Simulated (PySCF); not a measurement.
Gas-phase reaction: ZrOCl2 + 2 ClO → ZrCl4 + 3 O

Computed with PySCF (xtb for GFN2) and rigid-rotor harmonic-oscillator thermochemistry at 1 bar. † marks an energy on the PBE0/def2-TZVP geometry and frequencies; other levels use their own. Open shells (unrestricted): ClO (multiplicity 2), O (multiplicity 3); the rest are closed-shell singlets. GFN2 has no spin-polarisation term. Spin-orbit splitting is ignored; it lowers the true energy and changes the entropy of ClO, O. B3LYP is the form with VWN-RPA correlation. Zr: scalar-relativistic def2 core potential, no spin-orbit coupling. ZrOCl2: computed as isolated molecules; such fragments, hydroxides, amides, oligomers or adducts are transient or little studied in the gas.

ωB97M-V/def2-TZVP† gives ΔH°(298 K) = 285 kJ.

### Question
What do PBE/def2-SVP, B3LYP/def2-TZVP†, GFN2-xTB give?

### Answer
PBE/def2-SVP: 386 kJ; B3LYP/def2-TZVP†: 306 kJ; GFN2-xTB: 1140 kJ. For scale, ΔH°(298 K) is 285 kJ at this level, 294 kJ at ωB97X-V/def2-TZVP†, and runs from 221 to 1140 kJ over the 13 levels computed.
